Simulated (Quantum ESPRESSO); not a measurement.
Rb$_{2}$YTlF$_{6}$: field gradients at the nuclei

```yaml
crystal:
  lattice:
    - [0.00000, 4.85990, 4.85990]
    - [4.85990, 0.00000, 4.85990]
    - [4.85990, 4.85990, 0.00000]
  atoms:
    - { symbol: Rb, position: [0.75000, 0.75000, 0.75000] }
    - { symbol: Rb, position: [0.25000, 0.25000, 0.25000] }
    - { symbol: Y, position: [0.00000, 0.00000, 0.00000] }
    - { symbol: Tl, position: [0.50000, 0.50000, 0.50000] }
    - { symbol: F, position: [0.77499, 0.22501, 0.22501] }
    - { symbol: F, position: [0.22501, 0.77499, 0.77499] }
    - { symbol: F, position: [0.22501, 0.77499, 0.22501] }
    - { symbol: F, position: [0.77499, 0.22501, 0.77499] }
    - { symbol: F, position: [0.22501, 0.22501, 0.77499] }
    - { symbol: F, position: [0.77499, 0.77499, 0.22501] }
```
Geometry: a computed entry of the Materials Project; it was not checked against measured cells. It is Rb2YTlF6 in Fm-3m; whether this form has been observed was not checked. Stability against distortions was not tested. Forces on the atoms reach 0.15 eV/Å at this level. The run has no spin polarisation.

Principal values are ordered |Vxx| ≤ |Vyy| ≤ |Vzz|, η = (Vxx − Vyy)/Vzz, and C_Q = eQVzz/h is given by its size. Cores are frozen. Against all-electron runs on small test molecules, this scheme's |Vzz| missed by −6 to +4 % (−29 % in KF) on F.

Quadrupole moments taken as inputs (sizes, barn, from the tables of PySCF and pymatgen): ⁸⁵Rb 0.276.

### Question
What do the calculations give at each independent site (field gradients by the PAW reconstruction of the field gradient on a scalar-relativistic PBE ground state (a modified build of Quantum ESPRESSO, JTH datasets), 22.5 Ha, k-mesh 4×4×4 through Γ)?

### Answer
```csv
site,site symmetry,Vzz (10²¹ V/m²),η_Q,∣C_Q∣ (MHz)
"Rb (atoms 1, 2)",-43m,0,–,0 (⁸⁵Rb)
Y (atom 3),m-3m,0,–,–
Tl (atom 4),m-3m,0,–,–
"F (atoms 5, 6, 7, 8, 9, 10)",4mm,1.11,0.00,–
```
